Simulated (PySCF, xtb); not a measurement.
Homolysis of single bonds, series SiH2(OH)-X. All species are isolated molecules in the gas phase. One relaxed conformer stands for each flexible species; it need not be the lowest. Strings in code marks are SMILES.

Quantity: homolytic bond dissociation enthalpy at 298 K (no spin–orbit term), in eV. Enthalpy corrections at 298 K come from GFN2-xTB frequencies (xtb).

Level 1: B3LYP-D3(BJ)/def2-TZVP // PBE0-D4/def2-TZVP (PySCF)
Level 2: PBE-D3(BJ)/def2-TZVP // PBE0-D4/def2-TZVP (PySCF)
Level 3: PBE0-D4/def2-TZVP (PySCF)
Level 4: M06-2X/6-31G* // PBE0-D4/def2-TZVP (PySCF)

| species | level 1 | level 2 | level 3 | level 4 |
|---|---|---|---|---|
| Si–O bond of `O=C(O)[SiH2]O`, giving `O=C(O)[SiH2]` and `[OH]` | 5.25 | 5.29 | 5.23 | 5.34 |
| Si–Cl bond of `O[SiH2]Cl` (H–O–Si–Cl torsion 61°), giving `O[SiH2]` and `[Cl]` | 4.91 | 5.01 | 5.00 | 4.92 |
| C–C bond of `CC(=O)[SiH2]O` (O–C–Si–O torsion 0°, C–Si–O–H torsion 0°), giving `O=[C][SiH2]O` (O–C–Si–O torsion 145°, C–Si–O–H torsion 45°) and `[CH3]` | 3.18 | 3.34 | 3.33 | 3.57 |
| C–Si bond of `O=C[SiH2]O` (O–C–Si–O torsion 0°, C–Si–O–H torsion 0°), giving `O[SiH2]` and `[CH]=O` | 3.11 | 3.12 | 3.15 | 3.34 |
| C–O bond of `O=C(O)[SiH2]O`, giving `O=[C][SiH2]O` (O–C–Si–O torsion 145°, C–Si–O–H torsion 45°) and `[OH]` | 4.35 | 4.64 | 4.50 | 4.77 |
